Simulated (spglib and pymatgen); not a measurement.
**RbVF3 in Pm-3m**

Space group Pm-3m (No. 221); a = b = c = 4.182 Å, α = β = γ = 90.00°

```csv
atom,site,symmetry,x,y,z
Rb,1a,m-3m,0.0000,0.0000,0.0000
V,1b,m-3m,0.5000,0.5000,0.5000
F,3c,4/mm.m,0.0000,0.5000,0.5000
```

Q: How many optical modes are there at Γ, of which symmetry, and which show in IR and Raman spectra?

A: Point group m-3m, 5 atoms in the primitive cell, 15 modes. Γ = 4T1u + T2u. Acoustic: T1u. IR active: 3T1u. Raman active: none. Silent: T2u. (Labels as in phonopy's character tables, standard setting.)

Coordinates from mp-556424 of the Materials Project (computed, not measured). (spglib and pymatgen; tolerance 0.01 Å.)
